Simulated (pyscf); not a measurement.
H₂N–Ga(NH₂)–SH (SMILES [NH2][Ga]([NH2])[SH]) + NH₃ (SMILES N) → H₂N–Ga(NH₂)–NH₂ (SMILES [NH2][Ga]([NH2])[NH2]) + H₂S (SMILES S) (four-centre exchange; singlet surface; Ga–S, H–N broken, Ga–N, H–S formed). PySCF, gas phase, ωB97X-D3(BJ)/def2-SVP geometries. Energies in kcal/mol from the separated reactants.

| level | barrier | reaction energy |
|---|---|---|
| ωB97X-D3(BJ)/def2-TZVP | [?] | +16.5 |
| PBE/def2-TZVP | 11.6 | +15.4 |
| r²SCAN/def2-TZVP | 11.7 | +15.3 |
| PBE0-D3(BJ)/def2-TZVP | 12.1 | +15.7 |
| M06-2X/def2-TZVP | 13.5 | +13.6 |
| HF/def2-TZVP | [?] | [?] |

**Question.** Complete the blanks.

**Answer.** 
- ωB97X-D3(BJ)/def2-TZVP, barrier: 14.6
- HF/def2-TZVP, barrier: 29.2
- HF/def2-TZVP, reaction energy: +13.7

On the reactant side the descent ends in an adduct with a Ga–N contact (not fully relaxed), 20.2 kcal/mol under the separated species and 34.8 kcal/mol under the saddle at ωB97X-D3(BJ)/def2-TZVP. On the product side the descent ends in a complex, 6.2 kcal/mol under the separated species and 4.4 kcal/mol under the saddle at ωB97X-D3(BJ)/def2-TZVP. At ωB97X-D3(BJ)/def2-TZVP, PBE, r²SCAN, PBE0-D3(BJ) the saddle lies under the separated products, which points to a path from their complex (located at ωB97X-D3(BJ) alone), and parting the products costs more than the saddle. What is counted as formed (Ga–N) is already present as a longer contact in the reactant adduct; forming that adduct is a step of its own. One saddle was located; it need not be the lowest between these sides. Elements up to Kr have no core potential and no relativistic terms here.
